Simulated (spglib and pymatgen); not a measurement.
Space group C2/m (No. 12); a = 14.5768 Å, b = 3.8832 Å, c = 7.0492 Å, α = γ = 90.00°, β = 118.46°

```
atom  site  symmetry       x       y       z
----  ----  --------  ------  ------  ------
Ti      2a       2/m  0.0000  0.0000  0.0000
Ti      4i         m  0.2492  0.0000  0.2962
Te      4i         m  0.3646  0.0000  0.0334
Te      4i         m  0.1099  0.0000  0.4517
```

**Question.** Do the factor-group analysis of the Γ-point phonons.

**Answer.** Point group 2/m, 7 atoms in the primitive cell, 21 modes. Γ = 6Ag + 3Bg + 4Au + 8Bu. Acoustic: Au + 2Bu. IR active: 3Au + 6Bu. Raman active: 6Ag + 3Bg. Silent: none. (Labels as in phonopy's character tables, standard setting.)

The structure is the DFT-relaxed one (GGA, GGA+U or r2SCAN) of Materials Project entry mp-15669. By spglib and pymatgen, symprec 0.01 Å.
